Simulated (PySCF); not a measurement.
Gas-phase reaction: 3 SiH₂ + 3 H₂ + C₃H₆ (cyclic) → 3 CH₃SiH₃

Energies from PySCF, thermal terms from the rigid-rotor harmonic-oscillator model, ideal gas at 1 bar. † marks an energy on the PBE0/def2-TZVP geometry and frequencies; other levels use their own. MP2 and CCSD(T) freeze the core. 6-31G* has spherical d functions here. All species are closed-shell singlets. B3LYP is the form with VWN-RPA correlation. MP2 isn't extrapolated to the basis-set limit; its ΔH°(298 K) is -954.9 kJ in def2-SVP and -977.0 kJ in def2-TZVPP. CCSD(T) isn't extrapolated to the basis-set limit; its ΔH°(298 K) is -902.0 kJ in def2-SVP and -930.6 kJ in def2-TZVPP. The harmonic model lacks anharmonicity and excited electronic states, which grow with temperature; levels with a mode under 35 cm⁻¹ are left out. Internal rotation in CH₃SiH₃ is treated as a harmonic vibration of one conformer, which makes the entropy rough.

ΔH° and ΔS° at 298 K: B3LYP/6-31G* -905 kJ, -484 J/K; CCSD(T)/def2-SVP† -902 kJ, -484 J/K; MP2/def2-SVP† -955 kJ, -484 J/K; PBE0/def2-SVP† -980 kJ, -484 J/K; ωB97M-V/def2-TZVP† -937 kJ, -484 J/K.

**Question.** With the heat capacities included, give log10 K (1 bar) at 1000, 1600, 1800, 2000, 2500 K from B3LYP/6-31G*, CCSD(T)/def2-SVP†, MP2/def2-SVP†, PBE0/def2-SVP†, ωB97M-V/def2-TZVP†.

**Answer.** 
```csv
T (K),B3LYP/6-31G*,CCSD(T)/def2-SVP†,MP2/def2-SVP†,PBE0/def2-SVP†,ωB97M-V/def2-TZVP†
1000,21.5,21.3,24.1,25.4,23.1
1600,3.9,3.8,5.6,6.4,5.0
1800,0.7,0.7,2.2,2.9,1.7
2000,-1.8,-1.8,-0.5,0.2,-0.9
2500,-6.3,-6.3,-5.2,-4.6,-5.5
```
